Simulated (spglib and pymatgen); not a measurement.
Space group P-62m (No. 189); a = b = 7.798 Å, c = 3.308 Å, α = β = 90.00°, γ = 120.00°

| atom | site | symmetry | x | y | z |
|---|---|---|---|---|---|
| Hf | 3g | m2m | 0.2532 | 0.2532 | 0.5000 |
| Hf | 3f | m2m | 0.0000 | 0.3996 | 0.0000 |
| Al | 2d | -6.. | 0.3333 | 0.6667 | 0.5000 |
| Ni | 1a | -62m | 0.0000 | 0.0000 | 0.0000 |

Task: List the spots of the zero-order Laue zone for the beam along [112].

Result: one of each Friedel pair, out to 0.79 1/Å (kinematic intensities, thin crystal, no double diffraction; above 0.5 % of the strongest):

```csv
hkl,g (1/Å),d (Å),I (%)
1 -1 0,0.148,6.753,2.9
2 -2 0,0.296,3.377,4.8
1 1 -1,0.396,2.522,100
2 0 -1,0.423,2.363,62
0 2 -1,0.423,2.363,62
3 -3 0,0.444,2.251,74
3 -1 -1,0.495,2.021,12
1 -3 1,0.495,2.021,12
4 -4 0,0.592,1.688,20
4 -2 -1,0.595,1.680,8.0
2 -4 1,0.595,1.680,8.0
5 -3 -1,0.713,1.403,33
3 -5 1,0.713,1.403,33
5 -5 0,0.740,1.351,32
2 2 -2,0.793,1.261,2.4
```

The structure is the DFT-relaxed one (GGA, GGA+U or r2SCAN) of Materials Project entry mp-1206477. By spglib and pymatgen, symprec 0.01 Å.
